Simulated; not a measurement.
# Step by step: formation energy of V_Rh in Rh (fcc, Fm-3m)

This concerns the formation energy of V_Rh in Rh (fcc, Fm-3m). Reaction: 31 Rh (fcc) → cell A.

A: a supercell of 32 sites of Rh (fcc, Fm-3m) with one empty Rh site amid 12 Rh; spin state with PBE: run without spin.

The program with PAW potentials; structures come from PBE relaxations, nuclei static, no net charge. The program runs with its PAW set soft_1. Larger cells are relaxed from a start prepared with the learned potential CHGNet, on a coarser mesh till forces fall under 0.03 eV/Å, which some starts already meet. A dispersion term (D3(BJ), or D4 for r2SCAN) was computed beside these levels and is taken off wherever the name lacks it. Mesh and cell size may move defect energies by 0.1 eV or more. Cell A has symmetry Pm-3m and got no random move, so less symmetric positions, which may lie lower, weren't tried.

Total energies of the cells in eV, at zero smearing width. They compare only within one column; the weights balance every element.

| cell | atoms | weight | PBE |
|---|---|---|---|
| A: Rh:V_Rh | 31 | +1 | -198489.20220 |
| Rh (fcc) | 32 | −31/32 | -204893.94364 |

PBE: (-198489.20220) − 31/32 × (-204893.94364) = 1.806 eV.

What follows from the PBE value: With the reservoirs of the reaction as written, and without entropy terms or charged states, the share of sites that hold the defect in equilibrium is exp(−1.81 eV/k_BT) = 7.6×10^-10 at 1000 K.
